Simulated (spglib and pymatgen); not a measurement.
```cif
data_Ir2Tc6
_chemical_formula_sum 'Tc6 Ir2'
_space_group_name_H-M_alt 'P63/mmc'
_space_group_IT_number 194
_space_group_name_Hall '-P 6c 2c'
_cell_length_a 5.49573
_cell_length_b 5.49573
_cell_length_c 4.34201
_cell_angle_alpha 90.000
_cell_angle_beta 90.000
_cell_angle_gamma 120.000
loop_
_atom_site_label
_atom_site_type_symbol
_atom_site_symmetry_multiplicity
_atom_site_Wyckoff_symbol
_atom_site_fract_x
_atom_site_fract_y
_atom_site_fract_z
_atom_site_occupancy
Tc1 Tc 6 h 0.16031 0.32062 0.25000 1
Ir1 Ir 2 d 0.66667 0.33333 0.25000 1
```

**Question.** Do the factor-group analysis of the Γ-point phonons.

**Answer.** Point group 6/mmm, 8 atoms in the primitive cell, 24 modes. Γ = A1g + A2g + 2B1g + E1g + 3E2g + 2A2u + B1u + B2u + 3E1u + E2u. Acoustic: A2u + E1u. IR active: A2u + 2E1u. Raman active: A1g + E1g + 3E2g. Silent: A2g + 2B1g + B1u + B2u + E2u. (Labels as in phonopy's character tables, standard setting.)

**Question.** State what symmetry allows for the dielectric, piezoelectric and elastic tensors.

**Answer.** 
| Property | Value |
|---|---|
| Point group | 6/mmm |
| Centre of inversion | yes |
| Chiral (Sohncke) group | no |
| Spontaneous polarisation | forbidden |
| Dielectric tensor | 2 independent; non-zero ε11, ε22, ε33 |
| Piezoelectric tensor | all zero |
| Elastic tensor | 5 independent; non-zero C11, C12, C13, C22, C23, C33, C44, C55, C66 |

(Cartesian frame: a along x, b in the xy plane; Voigt indices.)

Structure: Materials Project mp-862770, relaxed with DFT. Worked out with spglib and pymatgen to 0.01 Å.
